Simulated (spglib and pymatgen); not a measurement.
In$_{4}$Bi$_{3}$Pb in I4/mcm

Space group I4/mcm (No. 140); a = 8.4613 Å, b = 8.4613 Å, c = 13.7386 Å, α = 90.00°, β = 90.00°, γ = 90.00°

```json
[
 {"atom": "In", "site": "16l", "symmetry": "..m", "x": "0.1511", "y": "0.3489", "z": "0.1655"},
 {"atom": "Bi", "site": "4a", "symmetry": "422", "x": "0.0000", "y": "0.0000", "z": "0.2500"},
 {"atom": "Bi", "site": "8h", "symmetry": "m.2m", "x": "0.3622", "y": "0.1378", "z": "0.0000"},
 {"atom": "Pb", "site": "4c", "symmetry": "4/m..", "x": "0.0000", "y": "0.0000", "z": "0.0000"}
]
```

In the conventional cell, repeated periodically, the Bi atom at (0.3622, 0.1378, 0.0000) of the first cell is removed; no atom relaxes.

Problem. What space group results, and how do the sites split?

Solution. Orthorhombic, point group mm2 (order 4, from 16), Pearson symbol oS62. Sites in one of the equivalent settings:

Space group Amm2 (No. 38); a = 13.7386 Å, b = 11.9660 Å, c = 11.9660 Å, α = 90.00°, β = 90.00°, γ = 90.00°

```csv
atom,site,symmetry,x,y,z
In,8f,1,0.3345,0.3489,0.0000
In,8f,1,0.1655,0.1511,0.0000
In,4c,.m.,0.3345,0.0000,0.8489
In,4c,.m.,0.1655,0.0000,0.6511
In,4c,.m.,0.3345,0.0000,0.1511
In,4c,.m.,0.1655,0.0000,0.3489
Bi,8f,1,0.2500,0.2500,0.2500
Bi,4d,m..,0.0000,0.3622,0.0000
Bi,2a,mm2,0.0000,0.0000,0.1378
Pb,4d,m..,0.0000,0.2500,0.2500
Bi,4e,m..,0.5000,0.3622,0.5000
Bi,2b,mm2,0.5000,0.5000,0.1378
Bi,2b,mm2,0.5000,0.5000,0.8622
Pb,4e,m..,0.5000,0.2500,0.2500
```

The structure is the DFT-relaxed one (GGA, GGA+U or r2SCAN) of Materials Project entry mp-1106139. By spglib and pymatgen, symprec 0.01 Å.
